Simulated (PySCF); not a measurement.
CCl₂F₂, SMILES FC(F)(Cl)Cl.

Coordinates come from a B3LYP-D3(BJ)/def2-SVP optimisation.

Level of theory: TDA-ωB97X/def2-SVPD (PySCF).

Vertical excitations. The molecule is in vacuum. State labels are in the subgroup C2v.

```
state  symmetry  energy (eV)  λ (nm)      f                                                                   main pairs
-----  --------  -----------  ------  -----  ---------------------------------------------------------------------------
S1           B1         7.15     174  0.014                                                               HOMO→LUMO 88 %
S2           A2         7.39     168  0.000                                                             HOMO−1→LUMO 87 %
S3           B2         7.77     160  0.000                                         HOMO−2→LUMO 76 %, HOMO−1→LUMO+1 17 %
S4           A1         7.95     156  0.000                                           HOMO−3→LUMO 53 %, HOMO→LUMO+1 37 %
S5           A1         9.28     134  0.001                                           HOMO→LUMO+1 47 %, HOMO−3→LUMO 42 %
S6           B2         9.42     132  0.002                                         HOMO−1→LUMO+1 66 %, HOMO−2→LUMO 19 %
S7           A2         9.70     128  0.000                                                           HOMO−2→LUMO+1 73 %
S8           B1         9.74     127  0.152                                                             HOMO−4→LUMO 80 %
S9           B1         9.91     125  0.003                                         HOMO→LUMO+2 68 %, HOMO−3→LUMO+1 19 %
S10          B1        10.20     122  0.220  HOMO−3→LUMO+1 42 %, HOMO−3→LUMO+3 17 %, HOMO→LUMO+2 15 %, HOMO−1→LUMO+6 8 %
T1           B1         6.31     197      0                                                               HOMO→LUMO 86 %
T2           A2         6.60     188      0                                         HOMO−1→LUMO 79 %, HOMO−2→LUMO+1 13 %
T3           B2         6.88     180      0                                         HOMO−2→LUMO 67 %, HOMO−1→LUMO+1 23 %
T4           A1         7.02     177      0                                           HOMO−3→LUMO 55 %, HOMO→LUMO+1 33 %
```
Triplets are in the Tamm–Dancoff approximation.
